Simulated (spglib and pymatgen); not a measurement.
Space group Immm (No. 71); a = 4.084 Å, b = 5.312 Å, c = 8.242 Å, α = β = γ = 90.00°

| atom | site | symmetry | x | y | z |
|---|---|---|---|---|---|
| Ho | 4j | mm2 | 0.0000 | 0.5000 | 0.2058 |
| Ga | 2a | mmm | 0.0000 | 0.0000 | 0.0000 |
| Co | 4h | m2m | 0.0000 | 0.2142 | 0.5000 |

Problem. Describe the stacking of atomic layers parallel to (110) and the surface mesh of an ideal cut.

Solution. Surface mesh 5.311 Å × 5.311 Å, angle 101.8°, area 27.61 Å². The stacking repeats (up to a lateral shift) every 3.238 Å. Layers (atoms within 0.1 Å grouped), per mesh:

| layer | height (Å) | atoms | gap to next (Å) |
|---|---|---|---|
| 1 | 0.00 | Co | 0.69 |
| 2 | 0.69 | Ga | 0.69 |
| 3 | 1.39 | Co | 0.93 |
| 4 | 2.31 | Ho2 | 0.93 |

The structure is the DFT-relaxed one (GGA, GGA+U or r2SCAN) of Materials Project entry mp-1206810. Analysis: spglib and pymatgen, 0.01 Å.
